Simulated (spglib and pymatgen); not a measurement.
Space group Cmcm (No. 63); a = 8.3002 Å, b = 12.7605 Å, c = 5.5928 Å, α = β = γ = 90.00°

```json
[
 {"atom": "Ba", "site": "4c", "symmetry": "m2m", "x": "0.0000", "y": "0.6774", "z": "0.2500"},
 {"atom": "Ba", "site": "4c", "symmetry": "m2m", "x": "0.0000", "y": "0.1249", "z": "0.2500"},
 {"atom": "In", "site": "8g", "symmetry": "..m", "x": "0.1981", "y": "0.4234", "z": "0.2500"}
]
```

**Question.** List all atoms of the conventional cell.

**Answer.** 16 atoms, in fractional coordinates:

```json
[
 {"atom": "Ba", "x": "0.0000", "y": "0.3226", "z": "0.7500"},
 {"atom": "Ba", "x": "0.0000", "y": "0.6774", "z": "0.2500"},
 {"atom": "Ba", "x": "0.5000", "y": "0.1774", "z": "0.2500"},
 {"atom": "Ba", "x": "0.5000", "y": "0.8226", "z": "0.7500"},
 {"atom": "Ba", "x": "0.0000", "y": "0.1249", "z": "0.2500"},
 {"atom": "Ba", "x": "0.0000", "y": "0.8751", "z": "0.7500"},
 {"atom": "Ba", "x": "0.5000", "y": "0.3751", "z": "0.7500"},
 {"atom": "Ba", "x": "0.5000", "y": "0.6249", "z": "0.2500"},
 {"atom": "In", "x": "0.1981", "y": "0.4234", "z": "0.2500"},
 {"atom": "In", "x": "0.1981", "y": "0.5766", "z": "0.7500"},
 {"atom": "In", "x": "0.3019", "y": "0.0766", "z": "0.7500"},
 {"atom": "In", "x": "0.3019", "y": "0.9234", "z": "0.2500"},
 {"atom": "In", "x": "0.6981", "y": "0.0766", "z": "0.7500"},
 {"atom": "In", "x": "0.6981", "y": "0.9234", "z": "0.2500"},
 {"atom": "In", "x": "0.8019", "y": "0.4234", "z": "0.2500"},
 {"atom": "In", "x": "0.8019", "y": "0.5766", "z": "0.7500"}
]
```

Structure: Materials Project mp-31509, relaxed with DFT. By spglib and pymatgen, symprec 0.01 Å.
